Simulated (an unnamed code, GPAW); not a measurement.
# Ballistic transport through pentane-1,5-dithiol between two Ir chains, from relaxation to T(E), part 2 of 4

Aim: the conductance of pentane-1,5-dithiol between two Ir chains after relaxation, and whether geometry, basis or functional moves it most.

GPAW 26.7.0 and the unnamed code; unnamed-code plane waves; relaxation of the junction with the lead ends held; PAW set soft_1 (the session's first sound run).

So far. Step 2 (Relaxing the atoms): The relaxation lowered the energy of the cell by 3.49 eV.

### 3. Plane waves, PBE

Plane waves give the reference curve, free of the bias of atom-centred orbitals.

This step: unnamed-code plane waves; Landauer transmission by layers, zero bias; PAW set soft_1 (unnamed code).

input.yaml reads:

```yaml
crystal:
  lattice:
    - [12.0226383892, 0.0, 0.0]
    - [0.0, 12.5203892284, 0.0]
    - [0.0, 0.0, 42.9498330709]
  atoms:
    - { symbol: Ir, position: [0.5, 0.5, 0.0267754242] }
    - { symbol: Ir, position: [0.5, 0.5, 0.0803262726] }
    - { symbol: Ir, position: [0.5, 0.5, 0.133877121] }
    - { symbol: Ir, position: [0.5, 0.5, 0.1874279694] }
    - { symbol: Ir, position: [0.5, 0.5, 0.2409788178] }
    - { symbol: Ir, position: [0.5, 0.5, 0.2945296663] }
    - { symbol: Ir, position: [0.5637062736, 0.3562506281, 0.321922443] }
    - { symbol: Ir, position: [0.5155731162, 0.3248272134, 0.3718020026] }
    - { symbol: S, position: [0.6074726315, 0.2352077432, 0.4059387959] }
    - { symbol: H, position: [0.5955447152, 0.3955373619, 0.4387806982] }
    - { symbol: H, position: [0.7306845601, 0.3371400837, 0.4389354112] }
    - { symbol: C, position: [0.6411284635, 0.3198596561, 0.4403191949] }
    - { symbol: C, position: [0.6118874363, 0.2583974582, 0.4700426124] }
    - { symbol: H, position: [0.5220438535, 0.2410494657, 0.4700833028] }
    - { symbol: H, position: [0.6544206571, 0.1803843754, 0.4698750526] }
    - { symbol: H, position: [0.6021098824, 0.3983371929, 0.4997229135] }
    - { symbol: C, position: [0.6426562582, 0.3193144759, 0.4998820157] }
    - { symbol: H, position: [0.7330103376, 0.3343632954, 0.50038485] }
    - { symbol: H, position: [0.649533585, 0.1795570201, 0.5297247648] }
    - { symbol: H, position: [0.5177933769, 0.2413114109, 0.5283199073] }
    - { symbol: C, position: [0.6077240051, 0.257908258, 0.529290366] }
    - { symbol: C, position: [0.6337787772, 0.3184647387, 0.5593845508] }
    - { symbol: H, position: [0.7234254977, 0.3335316475, 0.5619101946] }
    - { symbol: H, position: [0.5900745462, 0.3952567582, 0.5603545859] }
    - { symbol: S, position: [0.5919651956, 0.2346691727, 0.5932095221] }
    - { symbol: Ir, position: [0.5057154138, 0.3286968542, 0.6275036789] }
    - { symbol: Ir, position: [0.5533791447, 0.3531702075, 0.6777504515] }
    - { symbol: Ir, position: [0.5, 0.5, 0.7054703337] }
    - { symbol: Ir, position: [0.5, 0.5, 0.7590211822] }
    - { symbol: Ir, position: [0.5, 0.5, 0.8125720306] }
    - { symbol: Ir, position: [0.5, 0.5, 0.866122879] }
    - { symbol: Ir, position: [0.5, 0.5, 0.9196737274] }
    - { symbol: Ir, position: [0.5, 0.5, 0.9732245758] }
kpoints:
  mp_grid: { grid: [1, 1, 2] }
hamiltonian:
  xc: pbe
  pseudopotentials: { kind: paw, paw: { folder: soft_1 } }
scf:
  occupations: { method: fermi_dirac, width: 0.1 }
output:
  transmission:
    leads: [[0, 1]]
    e_range: [-2, 2]
    de: 0.025
    kmesh: [1, 1]
    reduced_basis: true
  write_potential: true
  write_density: true
  volumetric_format: npy
  elf: true
```

On the command line:

```sh
dft run input.yaml --threads 4 --pin off --max-ram 8192MiB --backend cpu --events-out ev --progress --plain --runs-dir out
```

Numbers of over 12 decimals in the logs are rounded to 6 here.

The log of the run:

```text
Engine: dft, aarch64-unknown-linux-gnu
Pseudopotentials: kind: paw
Pseudopotential: Ir, paw, valence charge 17, recommended cutoff 420 eV (normal), soft_1/Ir.paw
Pseudopotential: S, paw, valence charge 6, recommended cutoff 420 eV (normal), soft_1/S.paw
Pseudopotential: H, paw, valence charge 1, recommended cutoff 420 eV (normal), soft_1/H.paw
Pseudopotential: C, paw, valence charge 4, recommended cutoff 420 eV (normal), soft_1/C.paw
Functional definition: PBE
  parameter kappa = 0.804
  parameter beta = 0.066725
  exchange = pbe_x(kappa = kappa, mu = beta*pi^2/3)
  correlation = pbe_c(beta = beta)
Crystal: 33 atoms, lattice volume = 6465.157 Å³
Basis set: ecut = 420 eV, 126235 PW (Γ)
Bands: 190, of which v1, the nominal top of the filled ones, is band 157 counted from 1 (156 counted from 0)
Symmetry: 1 space group operations
Space group: P1 (ITA 1), of the structure as read, at distance tolerance 1.9e-4 Å
k-points: 2
Non-local potential: Ir, projectors of the file, l = 0: 3, l = 1: 2, l = 2: 2, l = 3: 1
Non-local potential: S, projectors of the file, l = 0: 2, l = 1: 2, l = 2: 1
Non-local potential: H, projectors of the file, l = 0: 2, l = 1: 1
Non-local potential: C, projectors of the file, l = 0: 2, l = 1: 2, l = 2: 1
PAW form: soft (Blöchl's): semilocal exchange-correlation on the pseudo side does not see the compensation charge
PAW one-centre angular grid: Ir, 590 points (default); XC on 64 Gauss nodes
PAW one-centre angular grid: S, 110 points (default); XC on 64 Gauss nodes
PAW one-centre angular grid: H, 110 points (default); XC on 64 Gauss nodes
PAW one-centre angular grid: C, 110 points (default); XC on 64 Gauss nodes
Initial density: superposition of atomic densities (neutral atoms: chi_scale 0, normalization atom)
Initial wavefunctions: pseudopotential atomic-orbital guess
Functional: x = pbe(κ = 0.804, μ = 0.219515), c = pbe(β = 0.066725)
SCF iter   1: F=—  HF=-194165.071167 eV  |F-HF|=—  |Δ(HF+E_count)|=         —  Δρ=2.47e-2  dr2=7.52e1  ethr=3.10e-3  ⟨swp⟩=8.0  Hψ=1577  notcnv=0  defer=6
preconditioner: auto → LDOS  [metal: Δε(μ)=0.100 eV  Ē_g=5.422 eV  σ=0.100 eV  W_gap=0.24  n_scr=494 (ndim 8)  ℏωp=6.2 eV  f_vac=0.824  D(μ)=30.85/eV (n_scr^D=84)  β→1.0]
SCF iter   2: F=—  HF=-194162.419590 eV  |F-HF|=—  |Δ(HF+E_count)|=    2.65e0  Δρ=2.34e-2  dr2=7.74e1  ethr=3.10e-3  ⟨swp⟩=4.5  Hψ=1023  notcnv=0  defer=10
SCF iter   3: F=—  HF=-194151.879330 eV  |F-HF|=—  |Δ(HF+E_count)|=    1.05e1  Δρ=3.80e-3  dr2=2.49e0  ethr=3.10e-3  ⟨swp⟩=4.0  Hψ=924  notcnv=0  defer=10
SCF iter   4: F=—  HF=-194151.784957 eV  |F-HF|=—  |Δ(HF+E_count)|=   9.44e-2  Δρ=1.55e-3  dr2=2.16e-1  ethr=7.94e-4  ⟨swp⟩=2.0  Hψ=468  notcnv=0  defer=10
SCF iter   5: F=—  HF=-194151.754259 eV  |F-HF|=—  |Δ(HF+E_count)|=   3.07e-2  Δρ=4.82e-4  dr2=2.73e-2  ethr=6.87e-5  ⟨swp⟩=2.0  Hψ=564  notcnv=0  defer=10
SCF iter   6: F=—  HF=-194151.759298 eV  |F-HF|=—  |Δ(HF+E_count)|=   5.04e-3  Δρ=2.35e-4  dr2=6.06e-3  ethr=8.69e-6  ⟨swp⟩=3.0  Hψ=550  notcnv=0  defer=10
SCF iter   7: F=—  HF=-194151.760090 eV  |F-HF|=—  |Δ(HF+E_count)|=   7.91e-4  Δρ=8.37e-5  dr2=1.17e-3  ethr=1.93e-6  ⟨swp⟩=2.0  Hψ=441  notcnv=0  defer=10
SCF iter   8: F=—  HF=-194151.759975 eV  |F-HF|=—  |Δ(HF+E_count)|=   1.14e-4  Δρ=4.09e-5  dr2=2.94e-4  ethr=3.72e-7  ⟨swp⟩=2.0  Hψ=556  notcnv=0  defer=10
SCF iter   9: F=—  HF=-194151.760068 eV  |F-HF|=—  |Δ(HF+E_count)|=   9.27e-5  Δρ=2.94e-5  dr2=8.51e-5  ethr=9.37e-8  ⟨swp⟩=2.0  Hψ=528  notcnv=0  defer=10
SCF iter  10: F=—  HF=-194151.762121 eV  |F-HF|=—  |Δ(HF+E_count)|=   2.05e-3  Δρ=1.03e-5  dr2=1.78e-5  ethr=2.71e-8  ⟨swp⟩=2.0  Hψ=443  notcnv=0  defer=10
SCF iter  11: F=—  HF=-194151.762122 eV  |F-HF|=—  |Δ(HF+E_count)|=   1.74e-6  Δρ=6.42e-6  dr2=5.31e-6  ethr=5.67e-9  ⟨swp⟩=2.0  Hψ=411  notcnv=0  defer=10
SCF iter  12: F=—  HF=-194151.762124 eV  |F-HF|=—  |Δ(HF+E_count)|=   1.94e-6  Δρ=3.06e-6  dr2=1.27e-6  ethr=1.69e-9  ⟨swp⟩=1.5  Hψ=466  notcnv=0  defer=10
SCF iter  13: F=—  HF=-194151.762125 eV  |F-HF|=—  |Δ(HF+E_count)|=   3.13e-7  Δρ=1.19e-6  dr2=1.75e-7  ethr=4.04e-10  ⟨swp⟩=2.0  Hψ=471  notcnv=0  defer=10
SCF iter  14: F=-194151.762125 eV  HF=-194151.762125 eV  |F-HF|=4.91e-8  |Δ(HF+E_count)|=   3.25e-7  Δρ=4.75e-7  dr2=2.53e-8  ethr=3.18e-11  ⟨swp⟩=20.0  Hψ=1322  notcnv=0
SCF 1 converged in 14 iterations: F = -194151.762125 eV  dr2 = 2.53e-8
[...]
WARN: The input density's exchange-correlation potential varies sharply where the density is thin. Do not read a vacuum level from v_tot or v_xc, or from such a field of the output density. On a cell that repeats whose density bears no net charge and no dipole along the vacuum's axis use v_es (v_loc + v_h of the components); under efield.dipole_correction with no amplitude use v_es + v_field, which holds any external [...]
SCF converged after 14 iterations
the last check of whether an eigenvalue changes by more than its tolerance under the output density was not made (no_room)
Free energy (F): -194151.762125 eV
Harris-Foulkes:  -194151.762125 eV  (|F-HF|=4.91e-8)
Internal energy: -194150.272606 eV  (E = F + TS)
E sigma→0 (E₀):  -194151.017366 eV
Entropy (-TS):   -1.489519 eV (-45.137 meV/atom)
Fermi energy:    -4.066666 eV
--- Per-component energies (eV) ---
  E_band       = -9473.220842
  E_kinetic    = 9396.488071
  E_local      = -111243.764841  (includes V_loc(G=0)·N_el)
  E_nonlocal   = 3275.231544
  E_hartree    = 49133.399615
  E_xc         = -4121.246856
  E_vxc        = -4584.510416  (∫ρ·V_xc dr)
  E_paw        = -149982.671676  (= ΣΔE_a)
  E_vpaw       = -4583.462466  (= ΣTr[D̂ρ^β])
  E_aug_tail   = -0.004926  (compensation charges beyond the density's cutoff)
  E_ewald      = 9392.296462
  E_smearing   = -1.489519  (= −TS)
  E_closure    = -0.000000  (closes the sum)
  Σ components = -194151.762125   (vs F -194151.762125, Δ=0.00e0)
--- Band table (eV) ---
  k-point 0: bands = [... 153 lower, -4.2296, -4.1566, -4.1303, -4.0894, -4.0529, -4.0457, -4.0091, -3.9746, ... 29 higher]
  k-point 1: bands = [... 153 lower, -4.2309, -4.1538, -4.1302, -4.0892, -4.0543, -4.0458, -4.0099, -3.9814, ... 29 higher]
Error: transmission: the layers need 7.13 GiB and 6.23 GiB are left: raise the memory limit; a lower cutoff, a narrower range of energies or a smaller cross-section takes less, and so, most of all in a narrow cell, do fewer energies or wavevectors
```

Elapsed: 4.5 min, on 4 threads of Arm Neoverse V1, shared host; peak memory 6.5 GiB.

The run ended with an error after its SCF cycle had converged; no result of it is taken.

The program's message: “Error: transmission: the layers need 7.13 GiB and 6.23 GiB are left: raise the memory limit; a lower cutoff, a narrower range of energies or a smaller cross-section takes less, and so, most of all in …”

### 4. GPAW, dzp

The script solves lead and junction separately, takes H and S in the orbital basis, and joins semi-infinite leads through their self-energies; the dzp basis is the working standard.

This step: GPAW LCAO, PAW setups; Landauer transmission from Green's functions with principal layers (ASE), zero bias (GPAW 26.7.0).

run.py reads:

```python
import json
import numpy as np
from ase import Atoms
from ase.transport.calculators import TransportCalculator
from gpaw import GPAW, FermiDirac
from gpaw.lcao.tools import get_lcao_hamiltonian
from scipy.linalg import eigh

# The junction with lead layers at both ends, along the third cell vector
device = Atoms(
    ['Ir', 'Ir', 'Ir', 'Ir', 'Ir', 'Ir', 'Ir', 'Ir', 'S', 'H', 'H', 'C', 'C', 'H', 'H', 'H', 'C', 'H', 'H', 'H', 'C', 'C', 'H', 'H', 'S', 'Ir', 'Ir', 'Ir', 'Ir', 'Ir', 'Ir', 'Ir', 'Ir'],
    positions=[
        [6.01132, 6.26019, 1.15000],
        [6.01132, 6.26019, 3.45000],
        [6.01132, 6.26019, 5.75000],
        [6.01132, 6.26019, 8.05000],
        [6.01132, 6.26019, 10.35000],
        [6.01132, 6.26019, 12.65000],
        [6.77724, 4.46040, 13.82652],
        [6.19855, 4.06696, 15.96883],
        [7.30342, 2.94489, 17.43500],
        [7.16002, 4.95228, 18.84556],
        [8.78476, 4.22113, 18.85220],
        [7.70806, 4.00477, 18.91164],
        [7.35650, 3.23524, 20.18825],
        [6.27634, 3.01803, 20.19000],
        [7.86786, 2.25848, 20.18106],
        [7.23895, 4.98734, 21.46302],
        [7.72642, 3.99794, 21.46985],
        [8.81272, 4.18636, 21.49145],
        [7.80911, 2.24812, 22.75159],
        [6.22524, 3.02131, 22.69125],
        [7.30645, 3.22911, 22.73293],
        [7.61969, 3.98730, 24.02547],
        [8.69748, 4.17595, 24.13395],
        [7.09425, 4.94877, 24.06714],
        [7.11698, 2.93815, 25.47825],
        [6.08003, 4.11541, 26.95118],
        [6.65308, 4.42183, 29.10927],
        [6.01132, 6.26019, 30.29983],
        [6.01132, 6.26019, 32.59983],
        [6.01132, 6.26019, 34.89983],
        [6.01132, 6.26019, 37.19983],
        [6.01132, 6.26019, 39.49983],
        [6.01132, 6.26019, 41.79983]],
    cell=[[12.02264, 0.0, 0.0], [0.0, 12.52039, 0.0], [0.0, 0.0, 42.94983]],
    pbc=True)

# One principal layer of the lead: the first 5 atoms of the device
lead = Atoms(
    ['Ir', 'Ir', 'Ir', 'Ir', 'Ir'],
    positions=[
        [6.01132, 6.26019, 1.15000],
        [6.01132, 6.26019, 3.45000],
        [6.01132, 6.26019, 5.75000],
        [6.01132, 6.26019, 8.05000],
        [6.01132, 6.26019, 10.35000]],
    cell=[[12.02264, 0.0, 0.0], [0.0, 12.52039, 0.0], [0.0, 0.0, 11.5]],
    pbc=True)

settings = dict(mode='lcao', basis='dzp', xc='PBE', h=0.2,
                occupations=FermiDirac(0.1), maxiter=250,
                mixer=dict(beta=0.1, nmaxold=8, weight=100.0),
                convergence=dict(density=0.0001))
energies = np.arange(-2, 2 + 1e-9, 0.025)
eta = 0.0001
n1, n2 = 1, 1
# k and -k transmit alike, so half of the mesh across the current serves
mesh = [(i, j) for i in range(n1) for j in range(n2) if (i, j) <= (-i % n1, -j % n2)]
weights = np.array([1 if (i, j) == (-i % n1, -j % n2) else 2 for i, j in mesh]) / (n1 * n2)

# [... helper functions left out ...]
fermi_lead = ground_state(lead, (1, 1, 10), 'lead.txt')
fermi_device = ground_state(device, (1, 1, 2), 'device.txt')
# [... loop over the mesh left out, but for ...]
        # Shift the lead onto the potential of the device's first layer
        shift = ((H[:, 0, 0] - H0[:, 0, 0]) / S0[0, 0]).real.mean()
# [...]
kT = 8.617333e-5 * 300
bias = [0.1, 0.2, 0.5, 1.0, 1.5, 2.0]
# [... integrals and printing left out ...]
```

On the command line:

```sh
OMP_NUM_THREADS=1 OPENBLAS_NUM_THREADS=1 python run.py
```

The log of the run:

```text
basis functions: device 573, principal layer 135
Fermi level: lead -4.5787 eV, device -4.1323 eV; lead shifted by -0.0200 eV
largest coupling past the next layer 1.48e-06 eV, largest misfit of the first layer 0.246 eV
  E-E_F (eV)   T (one spin)  [channel counts left out]
    -2.000    5.9941e-03
    -1.975    4.4720e-03
    -1.950    3.2531e-03
    -1.925    2.3736e-03
    -1.900    1.7563e-03
    -1.875    1.3299e-03
    -1.850    1.0170e-03
    -1.825    7.8458e-04
    -1.800    6.0411e-04
    -1.775    4.5690e-04
    -1.750    3.3098e-04
    -1.725    2.2618e-04
    -1.700    2.0502e-04
    -1.675    8.3465e-04
    -1.650    5.1623e-03
    -1.625    3.0434e-03
[...]
1.825    4.5578e-03
     1.850    5.0428e-03
     1.875    5.7689e-03
     1.900    7.0734e-03
     1.925    1.5980e-02
     1.950    1.9803e-02
     1.975    1.8788e-02
     2.000    1.6079e-02
conductance at 300 K: 0.0066022 G0 a cell; thermopower 10.08 uV/K
current from the zero-bias T(E) at 0.1 V: 0.051921 uA
current from the zero-bias T(E) at 0.2 V: 0.11066 uA
current from the zero-bias T(E) at 0.5 V: 0.49398 uA
current from the zero-bias T(E) at 1.0 V: 1.1413 uA
current from the zero-bias T(E) at 1.5 V: 2.1673 uA
current from the zero-bias T(E) at 2.0 V: 3.7358 uA
```

This step gave:

* conductance: 0.006602 G₀
* largest coupling past the next principal layer: 1.48e-6 eV
* largest misfit of the first principal layer: 0.2462 eV
* shift that aligns the lead: -0.01995 eV
* basis functions of the junction: 573
* basis functions of a principal layer: 135
* transmission at the Fermi level (one spin): 0.006238

One spin. Transmission, zone mean against energy, zero at the Fermi level:

| energy (eV) | transmission, zone mean |
| --- | --- |
| -2.000 | 0.00599 |
| -1.800 | 6.0e-4 |
| -1.600 | 5.7e-4 |
| -1.400 | 3.1e-4 |
| -1.200 | 0.00447 |
| -1.000 | 0.0823 |
| -0.950 | 0.0872 |
| -0.800 | 0.0588 |
| -0.600 | 0.0442 |
| -0.400 | 0.0215 |
| -0.200 | 0.0113 |
| 0.000 | 0.00624 |
| 0.200 | 0.0331 |
| 0.250 | 0.0420 |
| 0.400 | 0.00444 |
| 0.600 | 0.00760 |
| 0.725 | 0.0112 |
| 0.800 | 0.0102 |
| 1.000 | 0.00979 |
| 1.200 | 0.00594 |
| 1.400 | 0.00384 |
| 1.600 | 0.00328 |
| 1.800 | 0.00421 |
| 1.950 | 0.0198 |
| 2.000 | 0.0161 |

Not self-consistent under bias; the bias window is split evenly. Current through one cell, from the zero-bias transmission against bias:

```
bias (V)  current through one cell, from the zero-bias transmission (μA)
   0.100                                                          0.0519
   0.200                                                           0.111
   0.500                                                           0.494
   1.000                                                            1.14
   1.500                                                            2.17
   2.000                                                            3.74
```

Transmission of the three most open eigenchannels against energy, zero at the Fermi level:

| energy (eV) | channel 1 | channel 2 | channel 3 |
| --- | --- | --- | --- |
| -2.000 | 0.00574 | 2.5e-4 | 1.4e-6 |
| -1.900 | 0.00165 | 1.1e-4 | 2.7e-7 |
| -1.800 | 5.7e-4 | 3.0e-5 | 6.2e-8 |
| -1.700 | 1.2e-4 | 8.1e-5 | 2.5e-7 |
| -1.600 | 4.1e-4 | 1.5e-4 | 9.4e-8 |
| -1.500 | 2.7e-4 | 1.3e-5 | 1.1e-8 |
| -1.400 | 3.1e-4 | 3.5e-6 | 2.5e-8 |
| -1.300 | 8.5e-4 | 2.6e-6 | 3.9e-7 |
| -1.200 | 0.00447 | 3.3e-6 | 1.1e-6 |
| -1.100 | 0.0288 | 3.6e-6 | 2.3e-6 |
| -1.000 | 0.0823 | 5.9e-6 | 4.2e-6 |
| -0.900 | 0.0793 | 1.2e-5 | 6.0e-6 |
| -0.800 | 0.0588 | 2.5e-5 | 6.7e-6 |
| -0.700 | 0.0502 | 4.1e-5 | 6.1e-6 |
| -0.600 | 0.0442 | 5.3e-5 | 5.6e-6 |
| -0.500 | 0.0329 | 6.4e-5 | 6.0e-6 |
| -0.400 | 0.0214 | 8.0e-5 | 7.4e-6 |
| -0.300 | 0.0145 | 1.0e-4 | 1.0e-5 |
| -0.200 | 0.0112 | 1.3e-4 | 8.2e-6 |
| -0.100 | 0.00853 | 1.3e-4 | 1.4e-6 |
| 0.000 | 0.00614 | 1.0e-4 | 5.2e-8 |
| 0.100 | 0.00534 | 5.2e-5 | 1.3e-9 |
| 0.200 | 0.0330 | 7.5e-5 | 7.3e-10 |
| 0.300 | 0.0214 | 1.5e-4 | 3.8e-10 |
| 0.400 | 0.00428 | 1.6e-4 | 9.7e-11 |
| 0.500 | 0.00412 | 5.3e-5 | 1.8e-11 |
| 0.600 | 0.00759 | 1.2e-5 | 3.7e-11 |
| 0.700 | 0.0109 | 3.2e-6 | 1.2e-10 |
| 0.800 | 0.0102 | 1.2e-6 | 2.4e-10 |
| 0.900 | 0.0105 | 5.7e-7 | 3.3e-10 |
| 1.000 | 0.00979 | 3.4e-7 | 1.0e-9 |
| 1.100 | 0.00778 | 2.3e-7 | 2.7e-9 |
| 1.200 | 0.00594 | 1.8e-7 | 6.5e-9 |
| 1.300 | 0.00465 | 1.6e-7 | 1.4e-8 |
| 1.400 | 0.00384 | 1.7e-7 | 2.9e-8 |
| 1.500 | 0.00340 | 2.3e-7 | 4.7e-8 |
| 1.600 | 0.00328 | 4.1e-7 | 5.8e-8 |
| 1.700 | 0.00347 | 8.5e-7 | 5.9e-8 |
| 1.800 | 0.00421 | 1.8e-6 | 4.5e-8 |
| 1.900 | 0.00707 | 1.5e-6 | 9.0e-9 |
| 2.000 | 0.0161 | 1.9e-12 | 0 |

Couplings past the next layer reach 1.5e-6 eV, small enough to drop; the matrix elements of the cell's first layer differ from the bulk lead's by up to 0.25 eV. That layer keeps its own values in the calculation, and only beyond it is the lead taken as perfect. The Fermi levels of lead and junction count from different zeros of potential, one for each periodic cell; with both set to zero, the small remaining shift is what aligns them. Without spin-orbit coupling, which is large for these atoms, channel counts and T are those of the scalar-relativistic bands. By hand: G = 0.006602 × 77.48 μS = 0.512 μS, a resistance of 1955 kΩ; at 0.1 V a linear junction would pass 0.0512 μA, and the integral over the bias window gives 0.0519 μA.

(Part 2 of 4 ends here.)

[Logs are printed without paths, hosts, clocks, repeated set-up lines and the standing remarks that a program may print on its own settings, such as how far it seeks lower states.]

[Hosts, paths, dates, database ids (printed as entryN), source tags and the programs' standing remarks are cut or masked in the printed files.]
